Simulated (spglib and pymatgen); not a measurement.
Cs₂MnV₂(ClO₃)₂ in Cmm2

Space group Cmm2 (No. 35); a = 5.6721 Å, b = 17.9957 Å, c = 5.8164 Å, α = β = γ = 90.00°

```
atom  site  symmetry       x       y       z
----  ----  --------  ------  ------  ------
Cs      4e       m..  0.0000  0.3725  0.1474
Mn      2a       mm2  0.0000  0.0000  0.6406
V       4e       m..  0.0000  0.1985  0.6388
Cl      2a       mm2  0.0000  0.0000  0.0576
Cl      2b       mm2  0.0000  0.5000  0.6214
O       4e       m..  0.0000  0.2005  0.9226
O       4c       ..2  0.2500  0.2500  0.5258
O       4e       m..  0.0000  0.1092  0.5392
```

### Question
Expand the sites to the full conventional cell.

### Answer
26 atoms, in fractional coordinates:

```json
[
 {"atom": "Cs", "x": "0.0000", "y": "0.3725", "z": "0.1474"},
 {"atom": "Cs", "x": "0.0000", "y": "0.6275", "z": "0.1474"},
 {"atom": "Cs", "x": "0.5000", "y": "0.1275", "z": "0.1474"},
 {"atom": "Cs", "x": "0.5000", "y": "0.8725", "z": "0.1474"},
 {"atom": "Mn", "x": "0.0000", "y": "0.0000", "z": "0.6406"},
 {"atom": "Mn", "x": "0.5000", "y": "0.5000", "z": "0.6406"},
 {"atom": "V", "x": "0.0000", "y": "0.1985", "z": "0.6388"},
 {"atom": "V", "x": "0.0000", "y": "0.8015", "z": "0.6388"},
 {"atom": "V", "x": "0.5000", "y": "0.3015", "z": "0.6388"},
 {"atom": "V", "x": "0.5000", "y": "0.6985", "z": "0.6388"},
 {"atom": "Cl", "x": "0.0000", "y": "0.0000", "z": "0.0576"},
 {"atom": "Cl", "x": "0.5000", "y": "0.5000", "z": "0.0576"},
 {"atom": "Cl", "x": "0.0000", "y": "0.5000", "z": "0.6214"},
 {"atom": "Cl", "x": "0.5000", "y": "0.0000", "z": "0.6214"},
 {"atom": "O", "x": "0.0000", "y": "0.2005", "z": "0.9226"},
 {"atom": "O", "x": "0.0000", "y": "0.7995", "z": "0.9226"},
 {"atom": "O", "x": "0.5000", "y": "0.2995", "z": "0.9226"},
 {"atom": "O", "x": "0.5000", "y": "0.7005", "z": "0.9226"},
 {"atom": "O", "x": "0.2500", "y": "0.2500", "z": "0.5258"},
 {"atom": "O", "x": "0.2500", "y": "0.7500", "z": "0.5258"},
 {"atom": "O", "x": "0.7500", "y": "0.2500", "z": "0.5258"},
 {"atom": "O", "x": "0.7500", "y": "0.7500", "z": "0.5258"},
 {"atom": "O", "x": "0.0000", "y": "0.1092", "z": "0.5392"},
 {"atom": "O", "x": "0.0000", "y": "0.8908", "z": "0.5392"},
 {"atom": "O", "x": "0.5000", "y": "0.3908", "z": "0.5392"},
 {"atom": "O", "x": "0.5000", "y": "0.6092", "z": "0.5392"}
]
```

The structure is the DFT-relaxed one (GGA, GGA+U or r2SCAN) of Materials Project entry mp-573229. Worked out with spglib and pymatgen to 0.01 Å.
